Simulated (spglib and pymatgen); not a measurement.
Simulated powder pattern, Cu Kα1, λ = 1.54056 Å (kinematic, ideal powder, no thermal factors, no anomalous dispersion; the 14 strongest lines at most, above 1 %, up to 2θ = 90°):

```tsv
2θ (°)	I/Imax (%)
17.96	28
24.37	100
25.79	22
26.58	43
32.50	40
35.12	27
35.29	19
36.37	21
37.01	23
37.22	28
39.92	15
42.14	17
45.31	16
48.43	15
```

Problem. Pick the candidate that matches the pattern.
(A) Sm4EuS5, R-3m, hexagonal axes (No. 166), a = b = 4.0439 Å, c = 48.9213 Å, α = β = 90.00°, γ = 120.00°
(B) Sm4(GeS4)3, R3c, hexagonal axes (No. 161), a = b = 19.3079 Å, c = 7.9031 Å, α = β = 90.00°, γ = 120.00°
(C) Sm3TmS4, Pmmm (No. 47), a = 3.9458 Å, b = 5.6147 Å, c = 7.9447 Å, α = β = γ = 90.00°
(D) Sm(GePt)2, Pmn2₁ (No. 31), a = 4.3761 Å, b = 10.0276 Å, c = 4.3628 Å, α = β = γ = 90.00°

Solution. B, Sm4(GeS4)3, R3c, hexagonal axes (No. 161), a = b = 19.3079 Å, c = 7.9031 Å, α = β = 90.00°, γ = 120.00°

Other candidates: Sm4EuS5, DFT-relaxed, Materials Project mp-1219173; Sm3TmS4, DFT-relaxed, Materials Project mp-1219179; Sm(GePt)2, DFT-relaxed, Materials Project mp-1079462.

Structure: Materials Project mp-1195802, relaxed with DFT. Analysis: spglib and pymatgen, 0.01 Å.
